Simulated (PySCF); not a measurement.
Gas-phase reaction: Cs2F2 ⇌ 2 Cs + 2 F

Computed with PySCF (xtb for GFN2) and rigid-rotor harmonic-oscillator thermochemistry at 1 bar. Table values come from the NASA 1993 polynomials. S°(298 K) at PBE0/def2-TZVP differs from the NASA 1993 table for Cs2F2 (+5 J/mol/K); whether the harmonic model or the table's entry is off was not settled. † marks an energy on the PBE0/def2-TZVP geometry and frequencies; other levels use their own. CCSD(T) freezes the core. Open shells (unrestricted): Cs (multiplicity 2), F (multiplicity 2, electronic degeneracy 6); the rest are closed-shell singlets. GFN2 has no spin-polarisation term. Spin-orbit splitting is ignored; it lowers the true energy and changes the entropy of F. Cs: scalar-relativistic def2 core potential, no spin-orbit coupling. For this reaction the table lies outside the span of B3LYP, CCSD(T), M06-2X, MP2, PBE0, r2SCAN, ωB97M-V, ωB97X-V in their largest bases here; which side is off was not settled. CCSD(T) isn't extrapolated to the basis-set limit; its ΔH°(298 K) is 1024.1 kJ in def2-SVP and 1104.9 kJ in def2-TZVPP. The harmonic model lacks anharmonicity and excited electronic states, which grow with temperature; levels with a mode under 35 cm⁻¹ are left out. Soft modes under 120 cm⁻¹ make the harmonic entropy rough for Cs2F2. The table's entry may be an old estimate for Cs2F2 (not checked at source).

```json
[
 {"level": "table", "ΔH°(298 K), kJ": "1201.9", "minus table": "-", "ΔG°(2000 K), kJ": "562.3"},
 {"level": "CCSD(T)/def2-TZVPP†", "ΔH°(298 K), kJ": "1104.9", "minus table": "-97.0", "ΔG°(2000 K), kJ": "472.9"},
 {"level": "GFN2-xTB", "ΔH°(298 K), kJ": "1139.8", "minus table": "-62.1", "ΔG°(2000 K), kJ": "579.5"},
 {"level": "PBE/def2-SVP", "ΔH°(298 K), kJ": "1156.7", "minus table": "-45.2", "ΔG°(2000 K), kJ": "522.5"},
 {"level": "PBE/def2-TZVP†", "ΔH°(298 K), kJ": "1179.8", "minus table": "-22.1", "ΔG°(2000 K), kJ": "547.8"},
 {"level": "PBE0/def2-QZVP†", "ΔH°(298 K), kJ": "1135.9", "minus table": "-66.0", "ΔG°(2000 K), kJ": "503.9"},
 {"level": "r2SCAN/def2-TZVP†", "ΔH°(298 K), kJ": "1166.6", "minus table": "-35.3", "ΔG°(2000 K), kJ": "534.6"},
 {"level": "ωB97M-V/def2-TZVP†", "ΔH°(298 K), kJ": "1174.1", "minus table": "-27.8", "ΔG°(2000 K), kJ": "542.1"},
 {"level": "ωB97X-V/def2-TZVP†", "ΔH°(298 K), kJ": "1179.4", "minus table": "-22.5", "ΔG°(2000 K), kJ": "547.4"}
]
```
